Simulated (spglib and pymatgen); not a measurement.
# V₃S₄ in C2/m

```cif
data_S8V6
_chemical_formula_sum 'V6 S8'
_space_group_name_H-M_alt 'C2/m'
_space_group_IT_number 12
_space_group_name_Hall '-C 2y'
_cell_length_a 12.67555
_cell_length_b 3.26585
_cell_length_c 5.84651
_cell_angle_alpha 90.000
_cell_angle_beta 115.298
_cell_angle_gamma 90.000
loop_
_atom_site_label
_atom_site_type_symbol
_atom_site_symmetry_multiplicity
_atom_site_Wyckoff_symbol
_atom_site_fract_x
_atom_site_fract_y
_atom_site_fract_z
_atom_site_occupancy
V1 V 2 a 0.00000 0.00000 0.00000 1
V2 V 4 i 0.25770 0.00000 0.31959 1
S1 S 4 i 0.35871 0.00000 0.01639 1
S2 S 4 i 0.11108 0.00000 0.45188 1
```

Task: How many optical modes are there at Γ, of which symmetry, and which show in IR and Raman spectra?

Result: Point group 2/m, 7 atoms in the primitive cell, 21 modes. Γ = 6Ag + 3Bg + 4Au + 8Bu. Acoustic: Au + 2Bu. IR active: 3Au + 6Bu. Raman active: 6Ag + 3Bg. Silent: none. (Labels as in phonopy's character tables, standard setting.)

Coordinates from mp-1081 of the Materials Project (computed, not measured). Worked out with spglib and pymatgen to 0.01 Å.
